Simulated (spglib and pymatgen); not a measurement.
TlBi2Cl7: triclinic, a = 7.0282 Å, b = 8.7425 Å, c = 10.7926 Å, α = 75.65°, β = 72.41°, γ = 72.99°.

Q: Give the spacings of the planes (1 0 -1) and (3 0 -1) and the angle between them.

A: d(1 0 -1) = 4.947 Å, d(3 0 -1) = 2.022 Å, angle between normals 17.1°; both lie in the zone [0 -1 0].

Q: Give the spacings of the planes (-1 1 2) and (2 -1 1) and the angle between them.

A: d(-1 1 2) = 3.283 Å, d(2 -1 1) = 2.821 Å, angle between normals 126.9°; both lie in the zone [3 5 -1].

Q: Give the spacings of the planes (113) and (-2 2 3) and the angle between them.

A: d(113) = 3.490 Å, d(-2 2 3) = 1.837 Å, angle between normals 66.4°; both lie in the zone [-3 -9 4].

Coordinates from mp-1189438 of the Materials Project (computed, not measured). By spglib and pymatgen, symprec 0.01 Å.
